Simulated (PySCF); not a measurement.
Gas-phase reaction: 4 BHCl2 ⇌ BH2 + 3 BCl2 + 2 HCl

Computed with PySCF and rigid-rotor harmonic-oscillator thermochemistry at 1 bar. S°(298 K) at PBE0/def2-TZVP differs from the NASA 1993 table for BH2 (+14 J/mol/K); whether the harmonic model or the table's entry is off was not settled. † marks an energy on the PBE0/def2-TZVP geometry and frequencies; other levels use their own. CCSD(T) freezes the core. 6-31G* has spherical d functions here. Open shells (unrestricted): BH2 (multiplicity 2), BCl2 (multiplicity 2); the rest are closed-shell singlets. B3LYP is the form with VWN-RPA correlation. CCSD(T) isn't extrapolated to the basis-set limit; its ΔH°(298 K) is 1052.9 kJ in def2-SVP and 1036.7 kJ in def2-TZVPP. The harmonic model lacks anharmonicity and excited electronic states, which grow with temperature; levels with a mode under 35 cm⁻¹ are left out.

ΔH° and ΔS° at 298 K: B3LYP/6-31G* 1068 kJ, 307 J/K; CCSD(T)/def2-SVP† 1053 kJ, 306 J/K; CCSD(T)/def2-TZVPP† 1037 kJ, 306 J/K.

Q: With the heat capacities included, give log10 K (1 bar) at 600, 1200, 1800, 2000, 2500 K from B3LYP/6-31G*, CCSD(T)/def2-SVP†, CCSD(T)/def2-TZVPP†.

A: 
```tsv
T (K)	B3LYP/6-31G*	CCSD(T)/def2-SVP†	CCSD(T)/def2-TZVPP†
600	-76.7	-75.5	-74.1
1200	-30.1	-29.6	-28.9
1800	-14.8	-14.4	-14.0
2000	-11.7	-11.4	-11.0
2500	-6.3	-6.1	-5.7
```
